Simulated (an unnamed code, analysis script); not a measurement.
# EuO: spin spirals and exchange

Spirals are solved in the crystal's own cell at each q. What do they say of the order in EuO?

Program: the unnamed code. Level of theory: PBEsol with U = 6 eV on Eu f (ortho-atomic projectors), PAW set soft_1 (files made for PBE). Results are calculated unless marked as measured.

## Step 1: The starting structure

It takes space group Fm-3m (No. 225, cubic). The conventional cell has a = 5.144 Å, b = 5.144 Å, c = 5.144 Å, α = 90.00°, β = 90.00°, γ = 90.00°. Nearest to Eu lie 6 O at 2.57 Å. Nearest to O lie 6 Eu at 2.57 Å. Farther neighbours and most contacts between anions are not listed.

Structure file:

```cif
data_structure
_symmetry_space_group_name_H-M 'P 1'
_symmetry_Int_Tables_number 1
_cell_length_a 3.6373
_cell_length_b 3.6373
_cell_length_c 3.6373
_cell_angle_alpha 60.000
_cell_angle_beta 60.000
_cell_angle_gamma 60.000
_cell_volume 34.03
loop_
_atom_site_label
_atom_site_type_symbol
_atom_site_fract_x
_atom_site_fract_y
_atom_site_fract_z
_atom_site_occupancy
Eu1 Eu 0.00000 0.00000 0.00000 1
O2 O 0.50000 0.50000 0.50000 1
```

## Step 2: The collinear state

The work starts on two spin channels, which tell the size of the moments.

The input, input.yaml:

```yaml
crystal:
  lattice:
    - [0.0, 2.57195, 2.57195]
    - [2.57195, 0.0, 2.57195]
    - [2.57195, 2.57195, 0.0]
  atoms:
    - { symbol: Eu, position: [0.0, 0.0, 0.0], spin: 7.0 }
    - { symbol: O, position: [0.5, 0.5, 0.5] }
magnetization:
  spin_polarized: true
kpoints:
  mp_grid: { grid: [10, 10, 10] }
hamiltonian:
  xc: pbesol
  hubbard:
    projectors: ortho-atomic
    sites: [{ species: Eu, l: f, u_eff: 6.0 }]
  pseudopotentials: { kind: paw, paw: { folder: soft_1 }, xc_functional: pbe }
scf:
  occupations: { method: fermi_dirac, width: 0.05 }
  max_iter: 120
  convergence: { dr2_threshold: 1.0e-08 }
output:
  write_density: true
  write_potential: true
  elf: true
  volumetric_format: npy
```

Command:

```
$ dft run input.yaml --threads 1 --pin off --max-ram 2816MiB --backend cpu --events-out ev --progress --plain --runs-dir out
```

Numbers of over 12 decimals in the logs are rounded to 6 here.

The program printed:

```text
Engine: dft, aarch64-unknown-linux-gnu
Pseudopotentials: kind: paw
Pseudopotential: Eu, paw, valence charge 17, recommended cutoff 420 eV (normal), soft_1/Eu.paw
Pseudopotential: O, paw, valence charge 6, recommended cutoff 420 eV (normal), soft_1/O.paw
Functional definition: PBEsol
  exchange = pbesol_x
  correlation = pbesol_c
Crystal: 2 atoms, lattice volume = 34.027 Å³
Basis set: ecut = 420 eV, 645 PW (Γ)
Bands: 22, of which v1, the nominal top of the filled ones, is band 12 counted from 1 (11 counted from 0)
Symmetry: 48 space group operations
Space group: Fm-3m (ITA 225), of the structure as read, at distance tolerance 3.2e-5 Å
Magnetic group: BNS 225.116 (UNI 1618), of the structure as read, at distance tolerance 3.2e-5 Å
k-points: 47 of 1000
Non-local potential: Eu, projectors of the file, l = 0: 3, l = 1: 2, l = 2: 2, l = 3: 3
Non-local potential: O, projectors of the file, l = 0: 2, l = 1: 2, l = 2: 1
PAW form: soft (Blöchl's): semilocal exchange-correlation on the pseudo side does not see the compensation charge
PAW frozen core: Eu, regenerated for the run's functional, and the local potential with it (the file was generated under x = pbe(κ = 0.804, μ = 0.219515), c = pbe(β = 0.066725))
PAW frozen core: O, regenerated for the run's functional, and the local potential with it (the file was generated under x = pbe(κ = 0.804, μ = 0.219515), c = pbe(β = 0.066725))
PAW one-centre angular grid: Eu, 590 points (default); XC on 64 Gauss nodes
PAW one-centre angular grid: O, 110 points (default); XC on 64 Gauss nodes
Initial density: superposition of atomic densities (chi_scale 0.1, normalization cell)
Initial wavefunctions: pseudopotential atomic-orbital guess
Functional: x = pbesol(κ = 0.804, μ = 0.123457), c = pbesol(β = 0.046)
SCF iter   1: F=—  HF=-9228.417987 eV  |F-HF|=—  |Δ(HF+E_count)|=         —  Δρ=6.92e-2 (↑5.39e-2 ↓6.92e-2)  dr2=5.49e0  dr2_m=5.71e-2  M=6.979 μB ∫|m|=7.037 μB  β_m=0.30  ethr=3.10e-3  ⟨swp⟩=5.9  Hψ=9660  notcnv=0  defer=6
preconditioner: auto → Kerker (q_TF=auto, 2.556 Å⁻¹)  [metal: Δε(μ)=0.028 eV  Ē_g=16.663 eV  σ=0.050 eV  W_gap=0.13  n_scr=14 (ndim 8)  ℏωp=29.2 eV  f_vac=0.000  D(μ)=0.32/eV (n_scr^D=0)]
spin=Collinear: Kerker preconditioning applied to the charge; magnetization (m = ρ↑ − ρ↓) channel mixes plain (no charge-response kernel on spin).
SCF iter   2: F=—  HF=-9227.864514 eV  |F-HF|=—  |Δ(HF+E_count)|=   5.53e-1  Δρ=3.89e-2 (↑2.27e-2 ↓3.89e-2)  dr2=1.50e0  dr2_m=3.79e-2  M=6.994 μB ∫|m|=7.093 μB  β_m=0.43  ethr=3.10e-3  ⟨swp⟩=3.1  Hψ=4962  notcnv=0
preconditioner: auto → none  [insulator: Δε(μ)=0.238 eV  Ē_g=16.299 eV  σ=0.050 eV  W_gap=0.60  n_scr=14 (ndim 8)  ℏωp=29.2 eV  f_vac=0.000  D(μ)=0.10/eV (n_scr^D=0)  ε∞_Penn≈4.2]
SCF iter   3: F=—  HF=-9228.135529 eV  |F-HF|=—  |Δ(HF+E_count)|=   2.71e-1  Δρ=1.40e-2 (↑1.32e-2 ↓1.40e-2)  dr2=1.58e-1  dr2_m=5.67e-3  M=7.000 μB ∫|m|=7.166 μB  β_m=0.70  ethr=3.10e-3  ⟨swp⟩=3.8  Hψ=4527  notcnv=0  defer=2
SCF iter   4: F=—  HF=-9228.377730 eV  |F-HF|=—  |Δ(HF+E_count)|=   2.42e-1  Δρ=4.92e-3 (↑4.48e-3 ↓4.92e-3)  dr2=3.40e-2  dr2_m=1.37e-4  M=7.000 μB ∫|m|=7.193 μB  β_m=0.65  ethr=6.89e-4  ⟨swp⟩=2.7  Hψ=4768  notcnv=0
SCF iter   5: F=—  HF=-9228.369033 eV  |F-HF|=—  |Δ(HF+E_count)|=   8.70e-3  Δρ=3.78e-3 (↑3.78e-3 ↓1.53e-3)  dr2=6.97e-3  dr2_m=8.37e-4  M=7.000 μB ∫|m|=7.204 μB  β_m=0.54  ethr=1.48e-4  ⟨swp⟩=3.3  Hψ=4826  notcnv=0
SCF iter   6: F=—  HF=-9228.369653 eV  |F-HF|=—  |Δ(HF+E_count)|=   6.21e-4  Δρ=1.25e-3 (↑1.25e-3 ↓6.26e-4)  dr2=9.70e-4  dr2_m=3.17e-5  M=7.000 μB ∫|m|=7.204 μB  β_m=0.57  ethr=3.03e-5  ⟨swp⟩=2.5  Hψ=3224  notcnv=0
SCF iter   7: F=—  HF=-9228.369866 eV  |F-HF|=—  |Δ(HF+E_count)|=   2.12e-4  Δρ=4.78e-4 (↑4.78e-4 ↓2.15e-4)  dr2=5.35e-5  dr2_m=2.67e-5  M=7.000 μB ∫|m|=7.204 μB  β_m=0.79  ethr=4.22e-6  ⟨swp⟩=2.2  Hψ=2401  notcnv=0
Initial density: handed on by an earlier stage of this run
iter 1 solved again at ethr=3.88e-7 eV; its pass at ethr=4.35e-6 eV (dr2=8.92e-5 eV) is discarded
SCF iter   1: F=—  HF=-9228.369943 eV  |F-HF|=—  |Δ(HF+E_count)|=         —  Δρ=8.51e-4 (↑8.51e-4 ↓2.06e-4)  dr2=1.91e-4  dr2_m=6.43e-5  M=7.000 μB ∫|m|=7.204 μB  ethr=3.88e-7  ⟨swp⟩=1.9  Hψ=15862  notcnv=0
iteration 1: the SCF starts in the orbital order of the open f shells that the search before it chose, by its bands or by converging an SCF in each of two, with that order's moments; no other order was found more than 0.2 meV higher (one found slightly lower counts as degenerate)
preconditioner: auto → none  [insulator: Δε(μ)=0.276 eV  Ē_g=15.933 eV  σ=0.050 eV  W_gap=0.61  n_scr=14 (ndim 8)  ℏωp=29.2 eV  f_vac=0.000  D(μ)=0.04/eV (n_scr^D=0)  ε∞_Penn≈4.4]
SCF iter   2: F=—  HF=-9228.370169 eV  |F-HF|=—  |Δ(HF+E_count)|=   2.26e-4  Δρ=1.10e-3 (↑1.10e-3 ↓2.16e-4)  dr2=5.28e-4  dr2_m=6.76e-5  M=7.000 μB ∫|m|=7.207 μB  β_m=0.30  ethr=3.88e-7  ⟨swp⟩=2.4  Hψ=4018  notcnv=0
SCF iter   3: F=—  HF=-9228.369969 eV  |F-HF|=—  |Δ(HF+E_count)|=   2.00e-4  Δρ=2.22e-4 (↑1.87e-4 ↓2.22e-4)  dr2=2.94e-5  dr2_m=5.17e-6  M=7.000 μB ∫|m|=7.207 μB  β_m=0.28  ethr=3.88e-7  ⟨swp⟩=2.1  Hψ=3817  notcnv=0
SCF iter   4: F=—  HF=-9228.369963 eV  |F-HF|=—  |Δ(HF+E_count)|=   5.44e-6  Δρ=9.81e-5 (↑9.81e-5 ↓7.86e-5)  dr2=3.92e-7  dr2_m=2.30e-6  M=7.000 μB ∫|m|=7.207 μB  β_m=0.31  ethr=1.28e-7  ⟨swp⟩=2.4  Hψ=2795  notcnv=0
SCF iter   5: F=—  HF=-9228.369964 eV  |F-HF|=—  |Δ(HF+E_count)|=   8.35e-7  Δρ=7.42e-5 (↑7.42e-5 ↓7.37e-5)  dr2=1.75e-7  dr2_m=1.59e-6  M=7.000 μB ∫|m|=7.208 μB  β_m=0.65  ethr=1.70e-9  ⟨swp⟩=2.4  Hψ=3045  notcnv=0
SCF iter   6: F=—  HF=-9228.369966 eV  |F-HF|=—  |Δ(HF+E_count)|=   1.49e-6  Δρ=2.01e-5 (↑1.78e-5 ↓2.01e-5)  dr2=1.89e-8  dr2_m=1.07e-7  M=7.000 μB ∫|m|=7.208 μB  β_m=0.75  ethr=7.59e-10  ⟨swp⟩=2.0  Hψ=3156  notcnv=0
SCF iter   7: F=-9228.369966 eV  HF=-9228.369966 eV  |F-HF|=8.55e-11  |Δ(HF+E_count)|=   8.90e-8  Δρ=3.57e-6 (↑3.57e-6 ↓3.33e-6)  dr2=8.04e-10  dr2_m=3.53e-9  M=7.000 μB ∫|m|=7.209 μB  ethr=4.35e-11  ⟨swp⟩=4.3  Hψ=6805  notcnv=0
SCF 1 converged in 7 iterations: F = -9228.369966 eV  dr2 = 8.04e-10
  greatest PAW one-centre occupation: 1.001 electrons in one spin orbital (limit 2), on the Eu atom at site 0 (counted from 0), in its partial waves of l = 0
SCF converged after 14 iterations (7 of them in the search for the orbital order of the open f shells)
Magnetization: 7.0000 μB (15.0000 up, 8.0000 down)
Absolute magnetization: 7.2085 μB (∫|ρ↑−ρ↓|, with the PAW one-centre terms)
Spin contamination: 0.0153 ħ² per cell (⟨S²⟩ above its minimum at these occupations)
Per-site moments (μB) at R_I (Å): [(6.752345, 1.060929), (-0.090385, 1.060929)]
Free energy (F): -9228.369966 eV
Harris-Foulkes:  -9228.369966 eV  (|F-HF|=8.55e-11)
Internal energy: -9228.369438 eV  (E = F + TS)
E sigma→0 (E₀):  -9228.369702 eV
Entropy (-TS):   -0.000528 eV (-0.264 meV/atom)
Fermi energy:    12.523560 eV
--- Per-component energies (eV) ---
  E_band       = 46.881016
  E_kinetic    = 461.792774
  E_local      = -2104.944177  (includes V_loc(G=0)·N_el)
  E_nonlocal   = 734.926540
  E_hartree    = 816.996426
  E_xc         = -217.218210
  E_vxc        = -262.758753  (∫ρ·V_xc dr)
  E_hubbard    = 0.276928  (on-site DFT+U / exact-exchange correction)
  E_vhub       = -20.291370  (the Hubbard potential's part of the band-sum identity)
  E_paw        = -6524.028574  (= ΣΔE_a)
  E_vpaw       = -395.836302  (= ΣTr[D̂ρ^β])
  E_aug_tail   = 0.000758  (compensation charges beyond the density's cutoff)
  E_ewald      = -2396.794917
  E_core_change = 0.623014  (= ΣΔE_core)
  E_smearing   = -0.000528  (= −TS)
  E_closure    = 0.000000  (closes the sum)
  Σ components = -9228.369966   (vs F -9228.369966, Δ=0.00e0)
--- Band table (eV; the first three rows and the last of 94) ---
  k-point 0 ↑: bands = [... 8 lower, 11.2351, 11.6910, 11.6910, 11.6910, 12.4592, 12.4592, 12.4592, 13.3900, ... 6 higher]
  k-point 1 ↑: bands = [... 8 lower, 11.2465, 11.6544, 11.6544, 11.6919, 12.2554, 12.3324, 12.3324, 13.9460, ... 6 higher]
  k-point 2 ↑: bands = [... 8 lower, 11.2807, 11.5730, 11.5730, 11.6944, 11.9829, 12.0697, 12.0697, 15.1317, ... 6 higher]
  k-point 46 ↓: bands = [... 8 lower, 15.3311, 17.2011, 19.0342, 21.6443, 21.8177, 21.8977, 22.0641, 22.0860, ... 6 higher]
Occupation matrices written to <dir>
```

Elapsed: 11 s, on 1 thread of Arm Neoverse V1, shared host; peak memory 0.39 GiB.

Reading the cycles: dr2 is the Hartree energy of the density residual (eV), the measure of convergence; HF is the Harris–Foulkes estimate of the energy, which meets the free energy F at convergence.

Spin moment in the atom's sphere by atom:

```csv
atom,spin moment in the atom's sphere (μB)
Eu1,6.75
O2,-0.09
```

Tables count atoms from 1; parts of the log count from 0.

The run ends ferromagnetic, with a net moment of 7 μB a cell. With one Eu atom carrying the moment, parallel order of its images is forced by the cell, not found.

Spin density in the ac plane of the conventional cell at fractional y = 0.000, with atoms of Eu and O within 0.2 Å of it.

Ten even steps from '_' (0 e/Å³) to '@' (13 e/Å³), each cell a mean:
```
##::____________________..++
..________________________..
____________________________
____________________________
____________________________
____________::--..__________
__________..##@@--__________
__________..++##::__________
____________....____________
____________________________
____________________________
____________________________
--..______________________::
@@--____________________..##
```
Columns run along a (5.1 Å), rows up along c (5.1 Å), edges of the conventional cell, whose origin can differ from the input's. Atoms in or near the plane, at fractional coordinates: Eu at (0.00, 0.00), Eu at (0.50, 0.50), O at (0.50, 0.00), O at (0.00, 0.50).

Valence density in the ac plane of the conventional cell at fractional y = 0.000, with atoms of Eu and O within 0.2 Å of it. It is the smooth field of the valence electrons, not physical close to the nuclei.

Ten even steps from '_' (0 e/Å³) to '@' (15 e/Å³), each cell a mean:
```
##--________::--..______::**
::..__________..__________::
____________________________
____________________________
______________..____________
::________..--==::________..
==::______::##@@==..____..--
--..______::**##--________::
..__________::::..__________
____________________________
____________________________
..__________________________
==::________..::________..--
@@==..____..--==::______::##
```
Columns run along a (5.1 Å), rows up along c (5.1 Å), edges of the conventional cell, whose origin can differ from the input's. Atoms in or near the plane, at fractional coordinates: Eu at (0.00, 0.00), Eu at (0.50, 0.50), O at (0.50, 0.00), O at (0.00, 0.50).

ELF in the ac plane of the conventional cell at fractional y = 0.000, with atoms of Eu and O within 0.2 Å of it. It is the smooth field of the valence electrons, not physical close to the nuclei.

Ten even steps from '0' (0.05) to '9' (0.78), each cell a mean:
```
48724987971585
98513899951378
54101344320035
11000122100011
76401578630257
99614887861399
69715941782497
79715854872498
99513789851389
43200355410134
21000111100012
86302577640157
78613999961488
17824976971594
```
Columns run along a (5.1 Å), rows up along c (5.1 Å), edges of the conventional cell, whose origin can differ from the input's. Atoms in or near the plane, at fractional coordinates: Eu at (0.00, 0.00), Eu at (0.50, 0.50), O at (0.50, 0.00), O at (0.00, 0.50).

Each spiral starts from these moments, tilted 90° from the rotation axis z (a flat spiral), and is free to relax. Spin–orbit coupling is switched off, so the energy does not depend on how the axis lies in the crystal. The folder named start holds the saved collinear state, from which each run begins.

The runs on spinors take the mesh 8×8×8.

## Step 3: q = (0, 0, 0)

The reference is the same input at q = 0, so that basis and exchange-correlation form match those at other q. Every q is chosen so that q/2 is a mesh vector: every spiral then samples the k-points of q = 0, and much mesh noise cancels.

input.yaml, the sections that differ from step 2:

```yaml
crystal:
  lattice:
    - [0.0, 2.57195, 2.57195]
    - [2.57195, 0.0, 2.57195]
    - [2.57195, 2.57195, 0.0]
  atoms:
    - { symbol: Eu, position: [0.0, 0.0, 0.0], spin: 6.75, spin_axis: [1.0, 0.0, 0.0] }
    - { symbol: O, position: [0.5, 0.5, 0.5] }
kpoints:
  mp_grid: { grid: [8, 8, 8] }
basis:
  ecutwfc: 420.0
magnetization:
  noncollinear: true
  spin_spiral: { q: [0.0, 0.0, 0.0] }
checkpoint:
  read: start
# hamiltonian, scf: as in step 2
# output: removed
```

The program printed:

```text
Warning: magnetization.spin_spiral: disabling space-group detection — beside a Hubbard shell, its report or a lock it is not worked out which of the operations that keep the spiral keep those too, and one that does not would average them into another order's, and files of the run's orbitals state none, so no spatial operation reduces the k-mesh or symmetrises the density; of a planar spiral with no Hubbard correction or report and no files of its own orbitals, on a mesh that holds points beside their negatives, k and −k, whose spinors are each other's conjugates with the components exchanged, are solved as one point, and the moment along z is held at nought; [rest of the remark cut]
Warning: checkpoint.read: spin treatment differs: saved collinear, current noncollinear; the saved charge density seeds this run and the saved magnetisation is carried along the axis that this deck's starting moments share; the saved density holds an absolute magnetisation of 7.2e0 μB; saved orbitals are not carried; the saved PAW projector densities are carried along that axis; the saved DFT+U occupations are carried along that axis
Warning: checkpoint.read: magnetization.spin_spiral differs: saved none, current q = [0, 0, 0]; the saved state is no spin spiral's: the SCF starts from none of its orbitals and from its density, each atom's moment turned about z as a whole to its place on this deck's spiral. A spiral's own state at q: [0, 0, 0] serves better
band count auto-derived: 38, from the close of a first SCF at 32 (N_el = 23.0; filled up to band 23; 32 by the electrons, moments and atoms)
[...]
Crystal: 2 atoms, lattice volume = 34.027 Å³
Basis set: ecut = 420 eV, 645 PW (Γ)
Bands: 32, of which v1, the nominal top of the filled ones, is band 23 counted from 1 (22 counted from 0)
Symmetry: 1 space group operations
k-points: 512
Spin spiral: q = (0, 0, 0) of the reciprocal vectors; moments are told in the frame that turns with it, a site's in that at the site
[...]
Starting moments: Σ|m| = 6.75 μB on 1 of 2 sites; this step starts from the density that it was given
[...]
SCF iter   5: F=-9228.369741 eV  HF=-9228.369741 eV  |F-HF|=3.78e-10  |Δ(HF+E_count)|=   9.00e-9  Δρ=2.58e-6  dr2=2.73e-11  dr2_m=5.20e-10  ethr=4.35e-11  |M|=7.00e0 ∫|m|=7.21e0 μB  |m|>n=0.0e0 m-floor=0.0e0 τ_xc=3.9e-10 mc-row=0.0e0  ⟨swp⟩=2.7  Hψ=58957  notcnv=0
SCF 1, on 32 bands, converged in 5 iterations: F = -9228.369741 eV; the run's SCF on all bands comes behind
[...]
The result of the SCF on 32 bands, without forces or a stress, told ahead of the SCF on all bands, whose result is the run's:
SCF converged after 5 iterations
Magnetization: |M| = 7.0000 μB,  M = (+7.0000, -0.0000, +0.0000) μB
Absolute magnetization: 7.2085 μB (∫|m|, with the PAW one-centre terms)
  site 0: m = (+6.7522, -0.0000, +0.0000) μB, |m| = 6.7522 μB  (R = 1.06 Å)
  site 1: m = (-0.0904, -0.0000, -0.0000) μB, |m| = 0.0904 μB  (R = 1.06 Å)
Free energy (F): -9228.369741 eV
[...]
Internal energy: -9228.368958 eV  (E = F + TS)
E sigma→0 (E₀):  -9228.369350 eV
Entropy (-TS):   -0.000783 eV (-0.391 meV/atom)
Fermi energy:    12.503945 eV
[...]
--- Band table (eV; the first three rows and the last of 512) ---
  k-point 0: bands = [... 19 lower, 11.6890, 12.4586, 12.4586, 12.4586, 13.3897, 14.2249, 15.4886, 15.4886, ... 5 higher]
  k-point 1: bands = [... 19 lower, 11.6905, 12.1823, 12.2710, 12.2710, 14.2037, 14.9608, 15.4985, 15.8506, ... 5 higher]
  k-point 2: bands = [... 19 lower, 11.6938, 11.8754, 11.9432, 11.9432, 15.6148, 15.8723, 16.1335, 16.6740, ... 5 higher]
  k-point 511: bands = [... 19 lower, 11.6905, 12.1823, 12.2710, 12.2710, 14.2037, 14.9608, 15.4985, 15.8506, ... 5 higher]
Bands: 38, of which v1, the nominal top of the filled ones, is band 23 counted from 1 (22 counted from 0)
[...]
SCF iter   1: F=—  HF=-9228.369741 eV  |F-HF|=—  |Δ(HF+E_count)|=         —  Δρ=2.38e-6  dr2=6.01e-11  dr2_m=4.41e-10  ethr=2.03e-8  |M|=7.00e0 ∫|m|=7.21e0 μB  |m|>n=0.0e0 m-floor=0.0e0 τ_xc=4.9e-10 mc-row=0.0e0  β_m=0.30  ⟨swp⟩=5.0  Hψ=144736  notcnv=0
eigensolver tolerance schedule: the retry pair's looser diagonalisation over-reported the residual by 77802.73 of it (diagonalisation noise at 1.04 of the residual, at the tolerance the schedule requests for it); recorded, not acted on — ethr = c·dr2/N_el stays at c = 1.0e-1
[...]
SCF iter   2: F=-9228.369741 eV  HF=-9228.369741 eV  |F-HF|=2.22e-10  |Δ(HF+E_count)|=   8.59e-8  Δρ=2.07e-6  dr2=4.68e-11  dr2_m=3.34e-10  ethr=1.00e-12  |M|=7.00e0 ∫|m|=7.21e0 μB  |m|>n=0.0e0 m-floor=0.0e0 τ_xc=3.4e-10 mc-row=0.0e0  ⟨swp⟩=8.7  Hψ=90266  notcnv=0
SCF 2 converged in 2 iterations: F = -9228.369741 eV  dr2 = 4.68e-11
SCF converged after 7 iterations (5 of them on 32 bands)
Magnetization: |M| = 7.0000 μB,  M = (+7.0000, +0.0000, +0.0000) μB
Absolute magnetization: 7.2085 μB (∫|m|, with the PAW one-centre terms)
  site 0: m = (+6.7522, +0.0000, +0.0000) μB, |m| = 6.7522 μB  (R = 1.06 Å)
  site 1: m = (-0.0904, +0.0000, -0.0000) μB, |m| = 0.0904 μB  (R = 1.06 Å)
Free energy (F): -9228.369741 eV
[...]
Internal energy: -9228.368958 eV  (E = F + TS)
E sigma→0 (E₀):  -9228.369350 eV
Entropy (-TS):   -0.000783 eV (-0.391 meV/atom)
Fermi energy:    12.503937 eV
[...]
--- Band table (eV; the first three rows and the last of 512) ---
  k-point 0: bands = [... 19 lower, 11.6890, 12.4586, 12.4586, 12.4586, 13.3897, 14.2249, 15.4886, 15.4886, ... 11 higher]
  k-point 1: bands = [... 19 lower, 11.6904, 12.1823, 12.2710, 12.2710, 14.2037, 14.9608, 15.4985, 15.8506, ... 11 higher]
  k-point 2: bands = [... 19 lower, 11.6938, 11.8754, 11.9432, 11.9432, 15.6147, 15.8723, 16.1335, 16.6740, ... 11 higher]
  k-point 511: bands = [... 19 lower, 11.6904, 12.1823, 12.2710, 12.2710, 14.2037, 14.9608, 15.4985, 15.8506, ... 11 higher]
```

The job ended after 6.6 min (1 thread; peak memory 1.7 GiB).

The largest moment is 6.75 μB, against 6.75 μB in the collinear run.

(Part 1 of 2 ends here.)

[Logs and program files are shortened in this print: banners, set-up blocks, solver, clock and traceback lines can be left out without a mark of their own.]

[Logs are printed without paths, hosts, clocks, repeated set-up lines and the standing remarks that a program may print on its own settings, such as how far it seeks lower states.]

[Hosts, paths, dates, database ids (printed as entryN), source tags and the programs' standing remarks are cut or masked in the printed files.]
